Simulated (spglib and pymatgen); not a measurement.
A powder of Nd$_{3}$SiAgS$_{7}$ is hexagonal.

Simulated powder pattern, Mo Kα, λ = 0.71073 Å (kinematic, ideal powder, no thermal factors, no anomalous dispersion; the 18 strongest lines at most, above 1 %, up to 2θ = 45°):

| 2θ (°) | I/Imax (%) |
|---|---|
| 4.56 | 65 |
| 8.42 | 30 |
| 10.61 | 48 |
| 11.55 | 100 |
| 12.08 | 68 |
| 14.18 | 39 |
| 14.90 | 40 |
| 15.43 | 24 |
| 15.83 | 56 |
| 16.48 | 81 |
| 17.96 | 58 |
| 18.66 | 85 |
| 21.31 | 34 |
| 21.81 | 45 |
| 22.18 | 31 |
| 27.08 | 20 |
| 29.36 | 33 |
| 33.17 | 21 |

Question: Assign Miller indices and find the cell.

Answer: Centring P, a = 10.3216 Å, b = 10.3216 Å, c = 5.7584 Å, α = 90.00°, β = 90.00°, γ = 120.00°. Lines: 4.56° (1 0 -1 0), 8.42° (1 0 -1 1), 10.61° (1 1 -2 1), 11.55° (2 0 -2 1), 12.08° (1 2 -3 0)+(2 1 -3 0), 14.18° (0002), 14.90° (1 0 -1 2), 15.43° (3 0 -3 1), 15.83° (2 2 -4 0), 16.48° (1 3 -4 0)+(3 1 -4 0), 17.96° (3 1 -4 1)+(1 3 -4 1), 18.66° (1 2 -3 2)+(2 1 -3 2), 21.31° (2 2 -4 2), 21.81° (1 3 -4 2)+(3 1 -4 2), 22.18° (1 4 -5 1)+(4 1 -5 1), 27.08° (3 1 -4 3)+(1 3 -4 3), 29.36° (5 1 -6 2)+(1 5 -6 2), 33.17° (1 3 -4 4)+(3 1 -4 4). The structure behind the pattern has space group P6₃ (No. 173); the lines alone need not fix it.

Coordinates from mp-864666 of the Materials Project (computed, not measured). (spglib and pymatgen; tolerance 0.01 Å.)
